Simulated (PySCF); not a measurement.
Gas-phase reaction: BCl₂OH = BHCl₂ + O

Method: PySCF energies plus ideal-gas RRHO corrections (1 bar). † marks an energy on the PBE0/def2-TZVP geometry and frequencies; other levels use their own. 6-31G* has spherical d functions here. Open shells (unrestricted): O (multiplicity 3, electronic degeneracy 9); the rest are closed-shell singlets. Spin-orbit splitting is ignored; it lowers the true energy and changes the entropy of O. B3LYP is the form with VWN-RPA correlation. BCl₂OH: computed as isolated molecules; such fragments, hydroxides, amides, oligomers or adducts are transient or little studied in the gas. The harmonic model lacks anharmonicity and excited electronic states, which grow with temperature; levels with a mode under 35 cm⁻¹ are left out. Internal rotation in BCl₂OH is treated as a harmonic vibration of one conformer, which makes the entropy rough.

ΔH° and ΔS° at 298 K: B3LYP/6-31G* 574 kJ, 134 J/K; HF/6-31G* 361 kJ, 135 J/K; M06-2X/def2-TZVP† 611 kJ, 134 J/K; PBE0/def2-QZVP† 602 kJ, 134 J/K; PBE0/def2-TZVP 598 kJ, 134 J/K; ωB97M-V/def2-TZVP† 607 kJ, 134 J/K.

With the heat capacities included, give log10 K (1 bar) at 600, 1200, 1800, 2000, 2500 K from B3LYP/6-31G*, HF/6-31G*, M06-2X/def2-TZVP†, PBE0/def2-QZVP†, PBE0/def2-TZVP, ωB97M-V/def2-TZVP†.


```tsv
T (K)	B3LYP/6-31G*	HF/6-31G*	M06-2X/def2-TZVP†	PBE0/def2-QZVP†	PBE0/def2-TZVP	ωB97M-V/def2-TZVP†
600	-42.9	-24.3	-46.1	-45.4	-45.0	-45.8
1200	-17.9	-8.6	-19.5	-19.1	-18.9	-19.4
1800	-9.6	-3.3	-10.7	-10.4	-10.3	-10.6
2000	-7.9	-2.3	-8.9	-8.6	-8.5	-8.8
2500	-4.9	-0.4	-5.7	-5.5	-5.4	-5.6
```
